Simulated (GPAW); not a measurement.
GPAW 25.7.0, DFT, PBE, plane waves, PAW datasets of gpaw-data 1.0.1: Cs2HfBr6 (from the phase in space group 225, mp-1238793) (Br6Cs2Hf), 9 atoms. Basis and mesh were picked for this test and aren't claimed converged.

```yaml
cell: 7.75, 7.75, 7.75 Å; 60, 60, 60°
task: scf
mode.name: pw
mode.ecut: 350 eV
xc: PBE
k mesh: 2×2×2
kpts.gamma: true
occupations.name: fermi-dirac
occupations.width: 0.001 eV
convergence.density (electrons an electron): 1e-05
maxiter: 150
parallel.kpt: 1
parallel.band: 2
parallel.domain: 1
parallel.sl_auto: false
parallel.augment_grids: true
mixer.backend: pulay (default)
mixer.method: separate (default)
mixer.beta: 0.05 (default)
mixer.nmaxold: 5 (default)
mixer.weight: 50 (default)
convergence.eigenstates (eV² an electron): 4e-08 (default)
convergence.energy (eV an electron): 0.0005 (default)
k-points after symmetry (base settings): 3
bands (base settings): 47
electrons (base settings): 72
plane waves (base settings): 4910
coarse grid (base settings): 35*35*35
symmetry operations (base settings): 48
```

One run each.

All on 2 ranks. Base settings, kept where nothing else is said: eigensolver.name = dav (default), eigensolver.niter = 2 (default) (eigensolver.blocksize, basis not set). The settings tried:
- eigensolver.name = rmm-diis, eigensolver.niter = 3 (default)
- basis = dzp
- eigensolver.niter = 1
- basis = sz(dzp)
- eigensolver.niter = 3
- eigensolver.name = rmm-diis, eigensolver.niter = 1
- the base settings
- eigensolver.name = rmm-diis, eigensolver.niter = 5
- eigensolver.name = rmm-diis, eigensolver.niter = 3 (default), eigensolver.blocksize = 32

### Question
Name the extremes by SCF iterations: fewest, most, and any that don't converge.

### Answer
Fewest SCF iterations, with those close behind: eigensolver.name = rmm-diis, eigensolver.niter = 5 (21); basis = dzp (23); eigensolver.niter = 3 (24). Most among those that reach the base run's result: eigensolver.name = rmm-diis, eigensolver.niter = 3 (default) (40). No convergence: eigensolver.name = rmm-diis, eigensolver.niter = 1 (not converged within maxiter = 150).

```tsv
setting	SCF iterations	end
eigensolver.name = rmm-diis, eigensolver.niter = 5	21	converged
basis = dzp	23	converged
eigensolver.niter = 3	24	converged
the base settings	26	converged
basis = sz(dzp)	28	converged
eigensolver.niter = 1	31	converged
eigensolver.name = rmm-diis, eigensolver.niter = 3 (default), eigensolver.blocksize = 32	32	converged
eigensolver.name = rmm-diis, eigensolver.niter = 3 (default)	40	converged
eigensolver.name = rmm-diis, eigensolver.niter = 1	150	not converged
```

An iteration's cost differs between solvers, so these counts don't give the time.
